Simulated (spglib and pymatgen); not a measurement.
# Ba2CrN3 in Cmce

```cif
data_Ba16Cr8N24
_chemical_formula_sum 'Ba16 Cr8 N24'
_space_group_name_H-M_alt 'Cmce'
_space_group_IT_number 64
_space_group_name_Hall '-C 2ac 2'
_cell_length_a 5.84861
_cell_length_b 11.70000
_cell_length_c 12.94654
_cell_angle_alpha 90.000
_cell_angle_beta 90.000
_cell_angle_gamma 90.000
loop_
_atom_site_label
_atom_site_type_symbol
_atom_site_symmetry_multiplicity
_atom_site_Wyckoff_symbol
_atom_site_fract_x
_atom_site_fract_y
_atom_site_fract_z
_atom_site_occupancy
Ba1 Ba 8 f 0.00000 0.43912 0.35930 1
Ba2 Ba 8 f 0.00000 0.14325 0.41817 1
Cr1 Cr 8 f 0.00000 0.25970 0.16801 1
N1 N 8 f 0.00000 0.16804 0.05936 1
N2 N 8 f 0.00000 0.40408 0.13253 1
N3 N 8 e 0.25000 0.23307 0.25000 1
```

Task: How many optical modes are there at Γ, of which symmetry, and which show in IR and Raman spectra?

Result: Point group mmm, 24 atoms in the primitive cell, 72 modes. Γ = 11Ag + 7B1g + 6B2g + 12B3g + 6Au + 12B1u + 11B2u + 7B3u. Acoustic: B1u + B2u + B3u. IR active: 11B1u + 10B2u + 6B3u. Raman active: 11Ag + 7B1g + 6B2g + 12B3g. Silent: 6Au. (Labels as in phonopy's character tables, standard setting.)

Coordinates from mp-1029843 of the Materials Project (computed, not measured). By spglib and pymatgen, symprec 0.01 Å.
